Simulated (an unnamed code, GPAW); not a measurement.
## Screening of a field by 1T-FeClI under H-SiSi-Cl chair, AB

Wanted: the out-of-plane polarisability of 1T-FeClI under H-SiSi-Cl chair, AB.

Main program and level: GPAW 26.7.0 and the unnamed code; unnamed-code plane waves; layer without images along its normal, relaxation of atoms and in-plane cell, with D3(BJ) dispersion; PAW set soft_1, in the first sound run; inputs show where later runs differ.

## (1) Starting point

The cell holds 7 atoms: 1 I, 1 Fe, 2 Cl, 2 Si and 1 H. Cell: a = 3.633 Å, b = 3.633 Å, c = 28.019 Å, α = 90.0°, β = 90.0°, γ = 120.0°. Regions: layer 1: 1T-FeClI, 3 atoms (1 I, 1 Fe and 1 Cl); layer 2: H-SiSi-Cl chair, 4 atoms (1 Cl, 2 Si and 1 H). Vacuum lies along c.

Structure file:

```cif
data_structure
_symmetry_space_group_name_H-M 'P 1'
_symmetry_Int_Tables_number 1
_cell_length_a 3.6335
_cell_length_b 3.6335
_cell_length_c 28.0194
_cell_angle_alpha 90.000
_cell_angle_beta 90.000
_cell_angle_gamma 120.000
_cell_volume 320.36
loop_
_atom_site_label
_atom_site_type_symbol
_atom_site_fract_x
_atom_site_fract_y
_atom_site_fract_z
_atom_site_occupancy
I1 I 0.66667 0.33333 0.32121 1
Fe2 Fe 0.00000 0.00000 0.38058 1
Cl3 Cl 0.33333 0.66667 0.41505 1
Cl4 Cl 0.00000 0.00000 0.52569 1
Si5 Si 0.00000 0.00000 0.60170 1
Si6 Si 0.66667 0.33333 0.62811 1
H7 H 0.66667 0.33333 0.67879 1
```

## (2) Relaxation

Forces are removed first; all later runs use this geometry.

Contents of input.yaml:

```yaml
crystal:
  lattice:
    - [3.633491, 0.0, 0.0]
    - [-1.8167455, 3.1466955104, 0.0]
    - [0.0, 0.0, 28.0193845381]
  atoms:
    - { symbol: I, position: [0.6666666667, 0.3333333333, 0.3212061988] }
    - { symbol: Fe, position: [0.0, 0.0, 0.3805769018], spin: 4.0 }
    - { symbol: Cl, position: [0.3333333333, 0.6666666667, 0.4150478224] }
    - { symbol: Cl, position: [0.0, 0.0, 0.5256855131] }
    - { symbol: Si, position: [0.0, 0.0, 0.6017043135] }
    - { symbol: Si, position: [0.6666666667, 0.3333333333, 0.628114601] }
    - { symbol: H, position: [0.6666666667, 0.3333333333, 0.6787938012] }
  periodic: [true, true, false]
magnetization:
  spin_polarized: true
kpoints:
  mp_grid: { grid: [9, 9, 1] }
hamiltonian:
  xc: pbe
  dispersion: d3bj
  pseudopotentials: { kind: paw, paw: { folder: soft_1 } }
scf:
  occupations: { method: fermi_dirac, width: 0.05 }
relax:
  f_tol: 0.01
  max_steps: 90
  cell: {}
```

On the command line:

```bash
$ dft run input.yaml --threads 4 --pin off --max-ram 8192MiB --backend cpu --events-out ev --progress --plain --runs-dir out
```

Numbers of over 12 decimals in the logs are rounded to 6 here.

The program printed:

```text
Warning: crystal.periodic: the lattice vector that does not repeat stood 0.000° off the slab's normal, 28.019 Å along it as the deck builds it. The run solves the slab on a vector along the normal, 43.839 Å long, with every atom where it was (on the deck's vector they left 18.00 Å outside them, and the widest stretch free of ions among them is 3.10 Å). A fractional position that the run reports is one of the run's ce [...]
crystal.periodic: the lattice vector that does not repeat stood 0.000° off the slab's normal, 28.019 Å along it as the deck builds it. The run solves the slab on a vector along the normal, 43.839 Å long, with every atom where it was (on the deck's vector they left 18.00 Å outside them, and the widest stretch free of ions among them is 3.10 Å). A fractional position that the run reports is one of the run's cell, which [...]
Engine: dft, aarch64-unknown-linux-gnu
Pseudopotentials: kind: paw
Pseudopotential: I, paw, valence charge 17, recommended cutoff 420 eV (normal), soft_1/I.paw
Pseudopotential: Fe, paw, valence charge 16, recommended cutoff 420 eV (normal), soft_1/Fe.paw
Pseudopotential: Cl, paw, valence charge 7, recommended cutoff 420 eV (normal), soft_1/Cl.paw
Pseudopotential: Si, paw, valence charge 4, recommended cutoff 420 eV (normal), soft_1/Si.paw
Pseudopotential: H, paw, valence charge 1, recommended cutoff 420 eV (normal), soft_1/H.paw
Functional definition: PBE
  parameter kappa = 0.804
  parameter beta = 0.066725
  exchange = pbe_x(kappa = kappa, mu = beta*pi^2/3)
  correlation = pbe_c(beta = beta)
Crystal: 7 atoms, lattice volume = 501.230 Å³
Basis set: ecut = 420 eV, 9651 PW (Γ), exchange–correlation on 50×50×600 points (8 copies of the dense FFT grid, shifted against one another)
Bands: 37, of which v1, the nominal top of the filled ones, is band 28 counted from 1 (27 counted from 0)
Symmetry: 6 space group operations
Space group: P3m1 (ITA 156), of the structure as read, at distance tolerance 7.9e-5 Å
Magnetic group: BNS 156.49 (UNI 1279), of the structure as read, at distance tolerance 7.9e-5 Å
k-points: 12 of 81 (time reversal used)
Non-local potential: I, projectors of the file, l = 0: 2, l = 1: 2, l = 2: 2, l = 3: 1
Non-local potential: Fe, projectors of the file, l = 0: 3, l = 1: 2, l = 2: 3, l = 3: 1
Non-local potential: Cl, projectors of the file, l = 0: 2, l = 1: 2, l = 2: 1
Non-local potential: Si, projectors of the file, l = 0: 2, l = 1: 2, l = 2: 1
Non-local potential: H, projectors of the file, l = 0: 2, l = 1: 1
PAW form: soft (Blöchl's): semilocal exchange-correlation on the pseudo side does not see the compensation charge
PAW one-centre angular grid: I, 590 points (default); XC on 64 Gauss nodes
PAW one-centre angular grid: Fe, 590 points (default); XC on 64 Gauss nodes
PAW one-centre angular grid: Cl, 110 points (default); XC on 64 Gauss nodes
PAW one-centre angular grid: Si, 110 points (default); XC on 64 Gauss nodes
PAW one-centre angular grid: H, 110 points (default); XC on 64 Gauss nodes
Starting moments: Σ|m| = 4 μB on 1 of 7 sites
Initial wavefunctions: pseudopotential atomic-orbital guess
Functional: x = pbe(κ = 0.804, μ = 0.219515), c = pbe(β = 0.066725)
SCF iter   1: F=—  HF=-15442.743860 eV  |F-HF|=—  |Δ(HF+E_count)|=         —  Δρ=1.23e-2 (↑1.23e-2 ↓1.23e-2)  dr2=3.98e0  dr2_m=4.39e-2  M=4.152 μB ∫|m|=4.161 μB  β_m=0.30  ethr=3.10e-3  ⟨swp⟩=18.4  Hψ=7454  notcnv=0  defer=9
Mixer restart at iter 1: flushing history
preconditioner: auto → LDOS  [metal: Δε(μ)=0.041 eV  Ē_g=9.722 eV  σ=0.050 eV  W_gap=0.20  n_scr=26 (ndim 8)  ℏωp=10.2 eV  f_vac=0.694  D(μ)=4.03/eV (n_scr^D=16)]
spin=Collinear: LDOS preconditioning applied to the charge; magnetization (m = ρ↑ − ρ↓) channel mixes plain (no charge-response kernel on spin).
SCF iter   2: F=—  HF=-15442.556672 eV  |F-HF|=—  |Δ(HF+E_count)|=   1.87e-1  Δρ=8.58e-3 (↑8.54e-3 ↓8.58e-3)  dr2=1.70e0  dr2_m=2.60e-2  M=4.094 μB ∫|m|=4.106 μB  β_m=0.57  ethr=3.10e-3  ⟨swp⟩=3.5  Hψ=1404  notcnv=0  defer=48
SCF iter   3: F=—  HF=-15442.611577 eV  |F-HF|=—  |Δ(HF+E_count)|=   5.49e-2  Δρ=5.02e-3 (↑5.02e-3 ↓2.46e-3)  dr2=8.10e-2  dr2_m=4.84e-2  M=3.929 μB ∫|m|=3.948 μB  β_m=0.78  ethr=3.04e-3  ⟨swp⟩=5.8  Hψ=2080  notcnv=0  defer=45
SCF iter   4: F=—  HF=-15442.670829 eV  |F-HF|=—  |Δ(HF+E_count)|=         —  Δρ=4.04e-3 (↑1.17e-3 ↓4.04e-3)  dr2=6.11e-2  dr2_m=2.58e-2  M=3.802 μB ∫|m|=3.826 μB  β_m=0.78  ethr=1.45e-4  ⟨swp⟩=4.5  Hψ=2437  notcnv=0  defer=50
SCF iter   5: F=—  HF=-15442.695025 eV  |F-HF|=—  |Δ(HF+E_count)|=   2.42e-2  Δρ=2.15e-3 (↑2.15e-3 ↓1.42e-3)  dr2=3.43e-1  dr2_m=9.84e-4  M=3.830 μB ∫|m|=3.856 μB  β_m=0.37  ethr=1.09e-4  ⟨swp⟩=5.4  Hψ=2325  notcnv=0  defer=58  recentre
SCF iter   6: F=—  HF=-15442.662811 eV  |F-HF|=—  |Δ(HF+E_count)|=   3.22e-2  Δρ=1.81e-3 (↑1.10e-3 ↓1.81e-3)  dr2=6.47e-3  dr2_m=9.06e-3  M=3.809 μB ∫|m|=3.833 μB  β_m=0.80  ethr=1.09e-4  ⟨swp⟩=4.9  Hψ=2242  notcnv=0  defer=52
SCF iter   7: F=—  HF=-15442.676826 eV  |F-HF|=—  |Δ(HF+E_count)|=   1.40e-2  Δρ=9.55e-4 (↑9.55e-4 ↓7.49e-4)  dr2=4.77e-2  dr2_m=1.15e-4  M=3.799 μB ∫|m|=3.825 μB  β_m=0.58  ethr=1.16e-5  ⟨swp⟩=3.8  Hψ=2314  notcnv=0  defer=54
SCF iter   8: F=—  HF=-15442.668564 eV  |F-HF|=—  |Δ(HF+E_count)|=   8.26e-3  Δρ=3.93e-4 (↑3.93e-4 ↓2.39e-4)  dr2=6.40e-3  dr2_m=2.03e-4  M=3.794 μB ∫|m|=3.820 μB  β_m=0.52  ethr=1.16e-5  ⟨swp⟩=3.1  Hψ=2161  notcnv=0  defer=55
SCF iter   9: F=—  HF=-15442.667701 eV  |F-HF|=—  |Δ(HF+E_count)|=   8.63e-4  Δρ=1.94e-4 (↑1.94e-4 ↓1.70e-4)  dr2=4.18e-3  dr2_m=8.13e-5  M=3.796 μB ∫|m|=3.822 μB  β_m=0.76  ethr=1.14e-5  ⟨swp⟩=1.7  Hψ=996  notcnv=0  defer=55
SCF iter  10: F=—  HF=-15442.666778 eV  |F-HF|=—  |Δ(HF+E_count)|=   9.22e-4  Δρ=5.31e-5 (↑4.93e-5 ↓5.31e-5)  dr2=9.41e-4  dr2_m=2.18e-6  M=3.797 μB ∫|m|=3.823 μB  β_m=0.72  ethr=7.46e-6  ⟨swp⟩=2.2  Hψ=1280  notcnv=0  defer=55
SCF iter  11: F=—  HF=-15442.666573 eV  |F-HF|=—  |Δ(HF+E_count)|=   2.05e-4  Δρ=3.22e-5 (↑3.13e-5 ↓3.22e-5)  dr2=9.11e-5  dr2_m=1.66e-7  M=3.798 μB ∫|m|=3.823 μB  β_m=0.74  ethr=1.68e-6  ⟨swp⟩=3.3  Hψ=1598  notcnv=0  defer=52
SCF iter  12: F=—  HF=-15442.666526 eV  |F-HF|=—  |Δ(HF+E_count)|=   4.71e-5  Δρ=2.19e-5 (↑1.05e-5 ↓2.19e-5)  dr2=2.85e-5  dr2_m=6.30e-7  M=3.798 μB ∫|m|=3.823 μB  β_m=0.80  ethr=1.63e-7  ⟨swp⟩=2.7  Hψ=1472  notcnv=0  defer=51
SCF iter  13: F=—  HF=-15442.666520 eV  |F-HF|=—  |Δ(HF+E_count)|=   6.73e-6  Δρ=9.06e-6 (↑8.73e-6 ↓9.06e-6)  dr2=4.33e-6  dr2_m=8.33e-8  M=3.798 μB ∫|m|=3.824 μB  β_m=0.65  ethr=5.08e-8  ⟨swp⟩=2.5  Hψ=1409  notcnv=0  defer=51
[...]
relax step   6: F+E_penalty+E_count = -15443.64600402 eV  Δ(F+E_penalty+E_count) = -1.630e-3 eV  max|allowed force component| = 3.090e-2 eV/Å  Δτ_max = 0.0267 Å  P = -0.025 N/m  Ω = 557.056 Å³  energy of the carried Pulay correction = -3.670e-3 eV  fix = [c, alpha, beta]  reactions: c -0.000 N/m  (7 SCF iters, dr2 threshold 2.03e-7 eV, accepted)
[...]
relax step   7: F+E_penalty+E_count = -15443.64608298 eV  Δ(F+E_penalty+E_count) = -7.896e-5 eV  max|allowed force component| = 5.592e-3 eV/Å  Δτ_max = 0.0066 Å  P = +0.003 N/m  Ω = 556.629 Å³  energy of the carried Pulay correction = -3.643e-3 eV  fix = [c, alpha, beta]  reactions: c +0.000 N/m  (7 SCF iters, dr2 threshold 5.97e-8 eV, accepted)
Basis set: ecut = 420 eV, 10875 PW (Γ), exchange–correlation on 54×54×600 points (8 copies of the dense FFT grid, shifted against one another)
Initial wavefunctions: pseudopotential atomic-orbital guess (no wavefunctions were taken with the density)
iter 1 solved again at ethr=1.11e-6 eV; its pass at ethr=3.10e-3 eV (dr2=6.22e-4 eV) is discarded
SCF iter   1: F=—  HF=-15443.639892 eV  |F-HF|=—  |Δ(HF+E_count)|=         —  Δρ=1.30e-4 (↑1.30e-4 ↓1.13e-4)  dr2=1.48e-5  dr2_m=4.43e-6  M=4.000 μB ∫|m|=4.022 μB  β_m=0.65  ethr=1.11e-6  ⟨swp⟩=5.0  Hψ=10301  notcnv=0
preconditioner: auto → LDOS  [metal: Δε(μ)=0.038 eV  Ē_g=9.058 eV  σ=0.050 eV  W_gap=0.19  n_scr=22 (ndim 8)  ℏωp=9.7 eV  f_vac=0.700  D(μ)=2.70/eV (n_scr^D=12)]
spin=Collinear: LDOS preconditioning applied to the charge; magnetization (m = ρ↑ − ρ↓) channel mixes plain (no charge-response kernel on spin).
SCF iter   2: F=—  HF=-15443.647812 eV  |F-HF|=—  |Δ(HF+E_count)|=   7.92e-3  Δρ=4.95e-5 (↑4.95e-5 ↓3.98e-5)  dr2=7.33e-6  dr2_m=6.64e-7  M=4.000 μB ∫|m|=4.022 μB  β_m=0.56  ethr=2.64e-8  ⟨swp⟩=3.2  Hψ=2123  notcnv=0
SCF iter   3: F=—  HF=-15443.649093 eV  |F-HF|=—  |Δ(HF+E_count)|=   1.28e-3  Δρ=2.26e-5 (↑2.26e-5 ↓1.90e-5)  dr2=7.22e-6  dr2_m=2.32e-7  M=4.000 μB ∫|m|=4.022 μB  β_m=0.50  ethr=1.31e-8  ⟨swp⟩=2.5  Hψ=1387  notcnv=0
SCF iter   4: F=—  HF=-15443.649487 eV  |F-HF|=—  |Δ(HF+E_count)|=   3.94e-4  Δρ=7.59e-6 (↑7.59e-6 ↓7.52e-6)  dr2=3.36e-6  dr2_m=1.06e-7  M=4.000 μB ∫|m|=4.022 μB  β_m=0.42  ethr=1.29e-8  ⟨swp⟩=2.7  Hψ=1379  notcnv=0
SCF iter   5: F=—  HF=-15443.649511 eV  |F-HF|=—  |Δ(HF+E_count)|=   2.47e-5  Δρ=3.69e-6 (↑3.69e-6 ↓3.55e-6)  dr2=2.97e-7  dr2_m=3.37e-8  M=4.000 μB ∫|m|=4.022 μB  β_m=0.51  ethr=5.99e-9  ⟨swp⟩=1.9  Hψ=1163  notcnv=0
SCF iter   6: F=—  HF=-15443.649522 eV  |F-HF|=—  |Δ(HF+E_count)|=   1.03e-5  Δρ=1.26e-6 (↑1.26e-6 ↓1.04e-6)  dr2=2.52e-8  dr2_m=3.08e-9  M=4.000 μB ∫|m|=4.022 μB  β_m=0.52  ethr=5.30e-10  ⟨swp⟩=2.5  Hψ=1322  notcnv=0
SCF iter   7: F=—  HF=-15443.649524 eV  |F-HF|=—  |Δ(HF+E_count)|=   1.95e-6  Δρ=2.65e-7 (↑2.39e-7 ↓2.65e-7)  dr2=8.13e-10  dr2_m=8.04e-11  M=4.000 μB ∫|m|=4.022 μB  β_m=0.51  ethr=4.49e-11  ⟨swp⟩=3.0  Hψ=1640  notcnv=0  defer=1
SCF iter   8: F=—  HF=-15443.649586 eV  |F-HF|=—  |Δ(HF+E_count)|=   6.24e-5  Δρ=2.98e-7 (↑2.98e-7 ↓2.39e-7)  dr2=7.59e-10  dr2_m=1.29e-10  M=4.000 μB ∫|m|=4.022 μB  β_m=0.52  ethr=1.45e-12  ⟨swp⟩=4.5  Hψ=2468  notcnv=0  defer=3
SCF iter   9: F=—  HF=-15443.649586 eV  |F-HF|=—  |Δ(HF+E_count)|=   7.86e-9  Δρ=1.99e-7 (↑1.99e-7 ↓1.41e-7)  dr2=2.51e-10  dr2_m=6.54e-11  M=4.000 μB ∫|m|=4.022 μB  β_m=0.67  ethr=1.36e-12  ⟨swp⟩=2.4  Hψ=1329  notcnv=0  defer=3
SCF iter  10: F=—  HF=-15443.649586 eV  |F-HF|=—  |Δ(HF+E_count)|=   1.59e-8  Δρ=3.88e-8 (↑2.93e-8 ↓3.88e-8)  dr2=1.49e-11  dr2_m=2.97e-12  M=4.000 μB ∫|m|=4.022 μB  β_m=0.66  ethr=1.00e-12  ⟨swp⟩=3.0  Hψ=1592  notcnv=0  defer=3
SCF iter  11: F=-15443.649586 eV  HF=-15443.649586 eV  |F-HF|=6.87e-9  |Δ(HF+E_count)|=  9.00e-10  Δρ=2.94e-8 (↑2.94e-8 ↓2.47e-8)  dr2=1.01e-11  dr2_m=1.17e-12  M=4.000 μB ∫|m|=4.022 μB  ethr=1.00e-12  ⟨swp⟩=7.8  Hψ=5177  notcnv=0
SCF 8 converged in 11 iterations: F = -15443.649586 eV  dr2 = 1.01e-11
relax step   8: F+E_penalty+E_count = -15443.64958618 eV  Δ(F+E_penalty+E_count) = -3.503e-3 eV  max|allowed force component| = 5.801e-3 eV/Å  Δτ_max = 0.0000 Å  P = +0.016 N/m  Ω = 556.629 Å³  fix = [c, alpha, beta]  reactions: c +0.000 N/m  stress off target by 1.57e-2 N/m on what of the cell is left free  SCF on the basis re-selected at this cell (its energy is not comparable with the rows above)  (11 SCF iters)
basis re-selected at this cell: Δ(F+E_penalty+E_count) = -3.503e-3 eV, ΔP = +0.012 N/m vs the last step (what re-selecting the basis moved, of the pressure what is left beyond the Pulay correction that the steps carried, after the strain that the cell walked since its last selection, with what the two solves' SCF thresholds leave and, on support functions, any second-order correction that the steps lacked; it is no measure of the basis error at this ecutwfc). The dense FFT grid was sized anew with the basis: this SCF ran on 27×27×300 points, the steps before it on 25×25×300, so part of this shift can come from that change (see relax.cell in the input reference). [rest of the remark cut]
SCF converged after 11 iterations
Magnetization: 3.9998 μB (29.9999 up, 26.0001 down)
Absolute magnetization: 4.0222 μB (∫|ρ↑−ρ↓|, with the PAW one-centre terms)
Spin contamination: 0.0155 ħ² per cell (⟨S²⟩ above its minimum at these occupations)
Per-site moments (μB) at R_I (Å): [(0.188033, 1.150551), (3.417502, 1.042022), (0.129340, 1.042022), (0.000710325, 0.853112), (0.000109396, 0.853112), (1.549299425085842e-5, 0.619984), (3.6213134110739685e-5, 0.619984)]
Free energy (F): -15443.649586 eV
Harris-Foulkes:  -15443.649586 eV  (|F-HF|=6.87e-9)
Internal energy: -15443.626648 eV  (E = F + TS)
E sigma→0 (E₀):  -15443.638117 eV
Entropy (-TS):   -0.022938 eV (-3.277 meV/atom)
Fermi energy:    -4.555510 eV
--- Per-component energies (eV) ---
  E_band       = -1417.386768
  E_kinetic    = 882.210710
  E_local      = -174599.823055  (includes V_loc(G=0)·N_el)
  E_nonlocal   = 522.422972
  E_hartree    = 86516.824645
  E_xc         = -551.257285
  E_vxc        = -587.544386  (∫ρ·V_xc dr)
  E_paw        = -8511.374845  (= ΣΔE_a)
  E_vpaw       = -668.298594  (= ΣTr[D̂ρ^β])
  E_aug_tail   = -0.004217  (compensation charges beyond the density's cutoff)
  E_ewald      = 80298.752553
  E_disp       = -1.378126  (pairwise vdW)
  E_smearing   = -0.022938  (= −TS)
  E_closure    = 0.000000  (closes the sum)
  Σ components = -15443.649586   (vs F -15443.649586, Δ=0.00e0)
--- Forces (eV/Å), atoms counted from 1 ---
  atom   1  I     -0.00000000     0.00000000     0.00070647
  atom   2  Fe     0.00000000     0.00000000    -0.00142355
  atom   3  Cl     0.00000000     0.00000000     0.00122644
  atom   4  Cl    -0.00000000    -0.00000000     0.00343223
  atom   5  Si     0.00000000    -0.00000000    -0.00580145
  atom   6  Si    -0.00000000    -0.00000000     0.00078063
  atom   7  H     -0.00000000     0.00000000     0.00107712
  max |Σ_I F_I| component: 2.11e-6 eV/Å
--- 2D stress c σ (N/m, compression-positive) ---
        0.015746       0.000000      -0.000000
        0.000000       0.015746       0.000000
       -0.000000       0.000000       0.000000
  P = ½ c Tr σ = 0.0157 N/m
--- Relaxed structure (7 steps of the walk, 7 accepted, 1 SCFs on fresh bases) ---
  F+E_penalty+E_count = -15443.64958618 eV   max|allowed force component| = 5.801e-3 eV/Å   (the final SCF, on the basis selected at the relaxed cell)
  cell:  # Å, volume = 556.6290 Å³
    - [3.829027, 0.0, 0]
    - [-1.914514, 3.316035, 0]
    - [0, 0, 43.838769]
  atoms:
    - { symbol: I, position: [0.666667, 0.333333, 0.201830] }
    - { symbol: Fe, position: [4.617442524215556e-17, 0, 0.240626] }
    - { symbol: Cl, position: [0.333333, 0.666667, 0.268508] }
    - { symbol: Cl, position: [5.205527670694305e-17, 0, 0.337174] }
    - { symbol: Si, position: [4.9873110065806485e-17, 0, 0.384350] }
    - { symbol: Si, position: [0.666667, 0.333333, 0.401459] }
    - { symbol: H, position: [0.666667, 0.333333, 0.435744] }
```

Elapsed: 2.1 min, on 4 threads of Arm Neoverse V1, shared host; peak memory 1.2 GiB; 7.9 min of CPU time.

Relaxation path:

```tsv
step	energy less that of the first step (eV)	largest force component (eV/Å)	volume (Å³)
1	0.0000	2.0107	501.23
2	-0.7159	1.0211	516.91
3	-0.8643	0.8900	562.78
4	-0.9581	0.3309	565.16
5	-0.9779	0.0570	559.90
6	-0.9795	0.0309	557.06
7	-0.9796	0.0056	556.63
8*	-0.9831	0.0058	556.63
```

Relaxation steps marked * repeat the geometry before them on a plane-wave basis chosen anew for their cell, so energy and pressure can jump there.

The run keeps the 6 symmetry operations that it works with, so distortions that break them were not tested.

```tsv
cell as run	before	after	change
a (Å)	3.633	3.829	+5.4 %
b (Å)	3.633	3.829	+5.4 %
```

The atoms that moved most (Å, along periodic axes as changes of fractional coordinates times the final cell, across vacuum about the mean position):

```tsv
atom	dx	dy	dz	length
I1	0.000	0.000	-0.152	0.152
Cl3	0.000	0.000	0.142	0.142
Fe2	0.000	0.000	-0.115	0.115
H7	0.000	0.000	0.083	0.083
Cl4	0.000	0.000	0.052	0.052
Si5	0.000	0.000	-0.010	0.010
```

Final coordinates:

```
I Fe Cl Si H
1.0
     3.82903    0.00000    0.00000
    -1.91451    3.31603    0.00000
     0.00000    0.00000   43.83877
I Fe Cl Si H
1 1 2 2 1
Direct
  0.66667 0.33333 0.20183
  0.00000 0.00000 0.24063
  0.33333 0.66667 0.26851
  0.00000 0.00000 0.33717
  0.00000 0.00000 0.38435
  0.66667 0.33333 0.40146
  0.66667 0.33333 0.43574
```

Numbers from this step:

| Quantity | Value |
| --- | --- |
| free energy | -15443.6496 eV |
| smearing term TS | 0.02294 eV |
| magnetization | 4.000 μB |
| absolute magnetization | 4.022 μB |
| site moments | 0.1880, 3.418, 0.1293, 7.10e-4, 1.09e-4, 1.55e-5, 3.62e-5 μB |
| symmetry operations | 6 |

Site moment by atom:

```tsv
atom	site moment (μB)
I1	0.19
Fe2	3.42
Cl3	0.13
Cl4	0.00
Si5	0.00
Si6	0.00
H7	0.00
```

The relaxation lowered the energy of the cell by 0.983 eV.

(Continued in part 2 of 2.)

[Logs are printed without paths, hosts, clocks, repeated set-up lines and the standing remarks that a program may print on its own settings, such as how far it seeks lower states.]

[Hosts, paths, dates, database ids (printed as entryN), source tags and the programs' standing remarks are cut or masked in the printed files.]
